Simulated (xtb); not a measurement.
Harmonic IR lines of one isomer of C2H2Cl2, unscaled. These are GFN2-xTB (xtb) values and carry that method's errors.

```csv
wavenumber (cm⁻¹),relative intensity
332,22
854,59
1031,84
1348,8.4
1650,100
3124,14
3161,4.2
```

**Question.** Identify which structure gives these lines.
A. `Cl/C=C\Cl`
B. `C=C(Cl)Cl`
C. `Cl/C=C/Cl`

**Answer.** B, `C=C(Cl)Cl`
